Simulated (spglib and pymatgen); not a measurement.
# Te2Rh3 structure problem

Te2Rh3: orthorhombic, a = 3.7183 Å, b = 12.5262 Å, c = 7.7590 Å, α = 90.00°, β = 90.00°, γ = 90.00°.

Problem. Give the spacings of the planes (-2 2 1) and (3 -1 -1) and the angle between them.

Solution. d(-2 2 1) = 1.737 Å, d(3 -1 -1) = 1.218 Å, angle between normals 168.6°; both lie in the zone [-1 1 -4].

Problem. Compute d for (311) and (-1 1 3) and their interplanar angle.

Solution. d(311) = 1.218 Å, d(-1 1 3) = 2.093 Å, angle between normals 114.2°; both lie in the zone [1 -5 2].

Problem. Compute d for (101) and (2 -1 1) and their interplanar angle.

Solution. d(101) = 3.353 Å, d(2 -1 1) = 1.789 Å, angle between normals 14.6°; both lie in the zone [1 1 -1].

Structure: Materials Project mp-1341, relaxed with DFT. (spglib and pymatgen; tolerance 0.01 Å.)
